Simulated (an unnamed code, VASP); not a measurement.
# TaSF3 in two plane-wave programs, part 2 of 2

Wanted: the spread between two codes on one cell, functional and k mesh. Of the first pair: The structure shown is the start of the unnamed-code relaxation below; VASP solves that cell, so the two are compared at the walk's first step.

VASP 6.6.1 and the unnamed code.

So far: The structure; the unnamed code: relaxation, PBE; VASP: single point, PBE, start cell, pair 1.

### 3. VASP: single point, PBE, start cell, pair 1 (continued)

Level of this step: PBE; plane waves and PAW (Ta_pv, S, F) (VASP).

Numbers of over 12 decimals in the logs are rounded to 6 here.

From OUTCAR (step 3):

```text
ion  position               nearest neighbor table
   1  0.000  0.000  0.309-   3 2.07   5 2.07   2 2.10   2 2.10   4 2.23   4 2.23
   2  0.500  0.500  0.309-   1 2.10   1 2.10
   3  0.000  0.000  0.373-   1 2.07
   4  0.500  0.000  0.309-   1 2.23   1 2.23
   5  0.000  0.000  0.244-   1 2.07

  LATTYP: Found a simple orthorhombic cell.
 ALAT       =     4.2071710000
 B/A-ratio  =     1.0598582753
 C/A-ratio  =     7.6230939983

 Subroutine GETGRP returns: Found  8 space group operations
 (whereof  4 operations were pure point group operations)

The static configuration has the point symmetry C_2v.
 The point group associated with its full space group is D_2h.

 Found     25 irreducible k-points:

   k-points           NKPTS =     25   k-points in BZ     NKDIM =     25   number of bands    NBANDS=     25

   dimension x,y,z NGX =    36 NGY =   48 NGZ =  240
   dimension x,y,z NGXF=    72 NGYF=   96 NGZF=  480

   ENCUT  =  520.0 eV  38.22 Ry    6.18 a.u.   8.29 11.40 59.63*2*pi/ulx,y,z

   NELECT =      38.0000    total number of electrons

 k-points in reciprocal lattice and weights: Automatic mesh
   0.00000000  0.00000000  0.00000000       0.012
   0.11111111  0.00000000  0.00000000       0.049
   0.22222222  0.00000000  0.00000000       0.049
   0.33333333  0.00000000  0.00000000       0.049
   0.44444444  0.00000000  0.00000000       0.049
   0.00000000  0.11111111  0.00000000       0.025
   0.11111111  0.11111111  0.00000000       0.025
   0.22222222  0.11111111  0.00000000       0.049
   0.33333333  0.11111111  0.00000000       0.049
[...]
0.00000000  0.44444444  0.00000000       0.025
   0.44444444  0.44444444  0.00000000       0.025

 dipolmoment           0.000000      0.000000     -0.000001 electrons x Angstroem

 average (electrostatic) potential at core
       1 -51.1794       2 -97.9567       3 -84.9780       4 -86.8730       5 -84.9780

 E-fermi :  -7.5542

 k-point     1 :       0.0000    0.0000    0.0000
  band No.  band energies     occupation
    ...
     15      -9.5584      2.00000
     16      -9.4694      2.00000
     17      -8.3683      2.00000
     18      -8.3557      2.00000
     19      -7.7498      1.96078
     20      -7.4000      0.08753
     21      -5.8420      0.00000
     22      -5.1770      0.00000
     23      -4.9800      0.00000
     24      -2.3983      0.00000
    ...

 k-point     2 :       0.1111    0.0000    0.0000
  band No.  band energies     occupation
    ...
     15      -9.7422      2.00000
     16      -9.5298      2.00000
     17      -8.9739      2.00000
     18      -8.5223      2.00000
     19      -8.2729      2.00000
     20      -6.5267      0.00000
     21      -5.5062      0.00000
     22      -4.9089      0.00000
     23      -4.5581      0.00000
     24      -1.9175      0.00000
    ...

 k-point     3 :       0.2222    0.0000    0.0000
  band No.  band energies     occupation
    ...
     15      -9.7241      2.00000
     16      -9.6495      2.00000
     17      -9.2994      2.00000
     18      -9.2026      2.00000
     19      -8.1737      1.99999
     20      -5.2663      0.00000
     21      -4.7375      0.00000
     22      -4.5761      0.00000
     23      -3.3311      0.00000
     24      -1.1539      0.00000
    ...

  Total       -7.2738739     29.4569046    -12.2769649      0.0000000      0.0000000      0.0000000
  in kB      -19.3698735     78.4419042    -32.6927937      0.0000000      0.0000000      0.0000000
  external PRESSURE =       8.7930790 kB  Pullay stress =       0.0000000 kB

  energy-cutoff  :      520.00
  volume of cell :      601.66
      direct lattice vectors                 reciprocal lattice vectors
     4.459005000  0.000000000  0.000000000     0.224265279 -0.237689412  0.000000000
     4.459005000  4.207171000  0.000000000     0.000000000  0.237689412  0.000000000
     0.000000000  0.000000000 32.071660000     0.000000000  0.000000000  0.031180176

 POSITION                                       TOTAL-FORCE (eV/Angst)
 -----------------------------------------------------------------------------------
      0.00000      0.00000      9.90373         0.000000      0.000000     -0.000000
      4.45901      2.10359      9.90373         0.000000      0.000000      0.000000
      0.00000      0.00000     11.97165         0.000000      0.000000     -2.934519
      2.22950      0.00000      9.90373        -0.000000      0.000000     -0.000000
      0.00000      0.00000      7.83582         0.000000      0.000000      2.934519
 -----------------------------------------------------------------------------------
    total drift:                               -0.000793     -0.000013     -0.000324

  FREE ENERGIE OF THE ION-ELECTRON SYSTEM (eV)
  ---------------------------------------------------
  free  energy   TOTEN  =       -30.6393236355 eV

  energy  without entropy=      -30.6386999758  energy(sigma->0) =      -30.63901181

 vacuum level on the upper side and lower side of the slab         1.260         1.260

 total charge
# of ion       s       p       d       tot
------------------------------------------
    1        0.325   6.297   2.135   8.758
    2        1.370   2.618   0.000   3.988
    3        1.745   4.267   0.000   6.013
    4        1.731   4.328   0.000   6.059
    5        1.745   4.267   0.000   6.013
--------------------------------------------------
tot          6.917  21.778   2.135  30.830

[... 3 further parts left out ...]
```

### 4. Side by side

Known differences besides the potentials themselves: the unnamed code cuts the interaction across the vacuum, VASP repeats the sheet with a dipole correction (LDIPOL); the data sets hold 40 valence electrons in the unnamed code (on its default PAW (the set named soft_2) files) and 38 in VASP; the cutoff is 420 eV in the unnamed code and 520 eV in VASP. Total energies have different zeros and are not compared.

Forces (eV/Å; atoms numbered as in POSCAR):

```csv
atom,"unnamed code x, y, z","VASP x, y, z"
Ta1,"0.000, 0.000, 0.000","0.000, 0.000, 0.000"
S2,"0.000, 0.000, 0.000","0.000, 0.000, 0.000"
F3,"0.000, 0.000, -3.028","0.000, 0.000, -2.935"
F4,"0.000, 0.000, 0.000","0.000, 0.000, 0.000"
F5,"0.000, 0.000, 3.028","0.000, 0.000, 2.935"
```

The forces differ by 34 meV/Å r.m.s., which is 3.2 % of the r.m.s. force of 1.072 eV/Å (both taken over all components). Where the cell holds vacuum, a pressure given here is an average over it and none of the material.

### 5. The unnamed code: relaxation, PBE

This run makes the geometry at which the two programs are then compared.

The structure compared here is the end of the unnamed-code relaxation.

This is the run of step 2 again, met here at its other cell.

### 6. VASP: single point, PBE, relaxed cell, pair 2

The same cell, functional, mesh and smearing now go to VASP, with its own data sets.

Input file INCAR:

```
SYSTEM = TaSF3
PREC = Accurate
ENCUT = 520
EDIFF = 1E-06
NELM = 120
ISMEAR = -1
SIGMA = 0.05
LREAL = .FALSE.
ALGO = Normal
GGA = PE
NBANDS = 25
LASPH = .TRUE.
LORBIT = 11
LWAVE = .FALSE.
LCHARG = .FALSE.
ISIF = 2
LDIPOL = .TRUE.
IDIPOL = 3
DIPOL = 0.5 0.5 0.309
LVHAR = .TRUE.
GGA_COMPAT = .FALSE.
EFERMI = MIDGAP
NELMDL = -8
KPAR = 2
```

Input file POSCAR:

```
TaSF3
1.0
    4.0886493444      0.0000000000      0.0000000000
    4.0886493444      4.7679738897      0.0000000000
    0.0000000000      0.0000000000     32.0716600291
Ta S F
1 1 3
Direct
    0.0000000000      0.0000000000      0.3088002118
    0.5000000000      0.5000000000      0.3088002118
    0.0000000000      0.0000000000      0.3676142105
    0.5000000000      0.0000000000      0.3088002118
    0.0000000000      0.0000000000      0.2499862131
```

Input file KPOINTS:

```
Automatic mesh
0
Gamma
9 9 1
0 0 0
```

The projector-augmented-wave data sets are Ta_pv, S and F (PBE family, release 64).

Launch:

```sh
> mpirun -np 2 vasp_std
```

Output:

```text
[... set-up lines as in an earlier step ...]
 entering main loop
       N       E                     dE             d eps       ncg     rms          rms(c)
DAV:   1     0.354866028608E+03    0.35487E+03   -0.14896E+04  1602   0.106E+03
DAV:   2     0.318877374469E+02   -0.32298E+03   -0.31203E+03  2007   0.230E+02
DAV:   3    -0.371227134092E+02   -0.69010E+02   -0.68856E+02  1371   0.124E+02
DAV:   4    -0.390032543611E+02   -0.18805E+01   -0.18697E+01  1723   0.226E+01
[...]
DAV:  23    -0.331986779992E+02   -0.49352E-05   -0.74769E-08  1070   0.101E-03    0.285E-04
DAV:  24    -0.331986816833E+02   -0.36841E-05   -0.82674E-08  1098   0.956E-04    0.140E-04
DAV:  25    -0.331986820833E+02   -0.39998E-06   -0.10786E-08  1154   0.430E-04
   1 F= -.33198682E+02 E0= -.33198592E+02  d E =-.180639E-03
```

OUTCAR, selected parts (step 6):

```text
  Total        0.0026641     -0.0781014      0.6669295      0.0000000      0.0000000      0.0000000
  in kB        0.0068270     -0.2001400      1.7090522      0.0000000      0.0000000      0.0000000
  external PRESSURE =       0.5052464 kB  Pullay stress =       0.0000000 kB

 POSITION                                       TOTAL-FORCE (eV/Angst)
 -----------------------------------------------------------------------------------
      0.00000      0.00000      9.90374        -0.000000      0.000000      0.000000
      4.08865      2.38399      9.90374         0.000000      0.000000      0.000000
      0.00000      0.00000     11.79000        -0.000000      0.000000      0.215944
      2.04432      0.00000      9.90374        -0.000000      0.000000     -0.000000
      0.00000      0.00000      8.01747        -0.000000      0.000000     -0.215944
 -----------------------------------------------------------------------------------
    total drift:                               -0.000000      0.000001      0.000198

  FREE ENERGIE OF THE ION-ELECTRON SYSTEM (eV)
  ---------------------------------------------------
  free  energy   TOTEN  =       -33.1986820833 eV

  energy  without entropy=      -33.1985014438  energy(sigma->0) =      -33.19859176

[... 1 part as in an earlier step ...]

[... 2 further parts left out ...]
[key lines of the parts left out:]
E-fermi :  -6.3765
```

### 7. Differences

What differs besides the data sets and the points named for the pairs above, as far as they apply: the data sets hold 40 valence electrons in the unnamed code (on its default PAW (the set named soft_2) files) and 38 in VASP. Total energies have different zeros and are not compared.

The two programs side by side:

```csv
quantity,unnamed code,VASP,difference
gap on the k mesh (eV),0.488,0.468,+0.020
```

Forces (eV/Å; atoms numbered as in POSCAR):

```csv
atom,"unnamed code x, y, z","VASP x, y, z"
Ta1,"0.000, 0.000, 0.000","0.000, 0.000, 0.000"
S2,"0.000, 0.000, 0.000","0.000, 0.000, 0.000"
F3,"0.000, 0.000, 0.000","0.000, 0.000, 0.216"
F4,"0.000, 0.000, 0.000","0.000, 0.000, 0.000"
F5,"0.000, 0.000, 0.000","0.000, 0.000, -0.216"
```

The forces differ by 79 meV/Å r.m.s., where the r.m.s. force is 0.000 eV/Å in the unnamed code and 0.079 eV/Å in VASP: the atoms lie near their places of rest in the unnamed code, so a percentage would say little (all taken over all components). A gap on the mesh is an upper bound, since the band edges may lie between its points; neither run holds spin-orbit coupling, which can move the band edges of a compound of Ta. Where the cell holds vacuum, a pressure given here is an average over it and none of the material.

### 8. Results

```
r.m.s. force difference (single point, PBE, start cell, pair 1)   : 3.2 % of the r.m.s. force
r.m.s. force difference (single point, PBE, relaxed cell, pair 2) : 79 meV/Å
```

The r.m.s. force difference is 79 meV/Å (single point, PBE, relaxed cell, pair 2), beyond the 12 meV/Å picked in this series as the mark of a large difference. The data sets hold unlike numbers of valence electrons (40 in the unnamed code and 38 in VASP), so part of the differences may come from the potentials. What causes the difference of the single point, PBE, start cell, pair 1 pair stays open here. What causes the difference of the single point, PBE, relaxed cell, pair 2 pair stays open here. Such differences can come from data sets, numerical settings and the points named under the comparisons, not from the functional's error against experiment.

[Lines on the potential files, build, host, timing and source positions are cut from VASP's logs without a mark.]

[Logs are printed without paths, hosts, clocks, repeated set-up lines and the standing remarks that a program may print on its own settings, such as how far it seeks lower states.]

[Hosts, paths, dates, database ids (printed as entryN), source tags and the programs' standing remarks are cut or masked in the printed files.]

[VASP runs that did not converge can be left out without a line of their own.]
